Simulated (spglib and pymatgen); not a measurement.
Space group Fddd, origin choice 1 (No. 70); a = 11.314 Å, b = 13.167 Å, c = 16.615 Å, α = β = γ = 90.00°

| atom | site | symmetry | x | y | z |
|---|---|---|---|---|---|
| Rb | 16e | 2.. | 0.2021 | 0.0000 | 0.0000 |
| Mo | 16f | .2. | 0.0000 | 0.2788 | 0.0000 |
| As | 16g | ..2 | 0.0000 | 0.0000 | 0.3706 |
| O | 32h | 1 | 0.0506 | 0.1948 | 0.0723 |
| O | 32h | 1 | 0.0965 | 0.0642 | 0.6969 |
| O | 32h | 1 | 0.0742 | 0.4087 | 0.0760 |

Primitive lattice vectors (Å):
```
0.0000  6.5837  8.3077
5.6568  0.0000  8.3077
5.6568  6.5837  0.0000
```

Task: Give the reciprocal lattice vectors (with 2π) and the volume of the Brillouin zone.

Result: rows in 1/Å:
```
-0.5554   0.4772   0.3782
 0.5554  -0.4772   0.3782
 0.5554   0.4772  -0.3782
```

Zone volume 0.4009 Å⁻³.

Task: Reduce the Γ-centred 6×6×6 Monkhorst–Pack mesh by symmetry and time reversal: how many points are left?

Result: 46 of 216.

Structure: Materials Project mp-16991, relaxed with DFT. Analysis: spglib and pymatgen, 0.01 Å.
